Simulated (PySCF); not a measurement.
Gas-phase reaction: SnF₃ + 2 NH ⇌ SnH₂ + N₂ + 3 F

Method: PySCF energies plus ideal-gas RRHO corrections (1 bar). † marks an energy on the PBE0/def2-TZVP geometry and frequencies; other levels use their own. CCSD(T) freezes the core. Open shells (unrestricted): SnF₃ (multiplicity 2), NH (multiplicity 3), F (multiplicity 2); the rest are closed-shell singlets. Spin-orbit splitting is ignored; it lowers the true energy and changes the entropy of F. Sn: scalar-relativistic def2 core potential, no spin-orbit coupling. SnF₃, SnH₂: computed as isolated molecules; such fragments, hydroxides, amides, oligomers or adducts are transient or little studied in the gas. CCSD(T) isn't extrapolated to the basis-set limit.

```
level              ΔH°(298 K), kJ
-----------------  --------------
BLYP/def2-TZVP†               478
CCSD(T)/def2-SVP†      (withheld)
M06-2X/def2-TZVP†      (withheld)
PBE/def2-SVP                  470
PBE0/def2-SVP†         (withheld)
PBE0/def2-TZVP                469
LDA/def2-TZVP†                608
```

**Question.** Some entries are withheld; supply them.

**Answer.** 
- CCSD(T)/def2-SVP†, ΔH°(298 K), kJ: 358
- M06-2X/def2-TZVP†, ΔH°(298 K), kJ: 500
- PBE0/def2-SVP†, ΔH°(298 K), kJ: 417
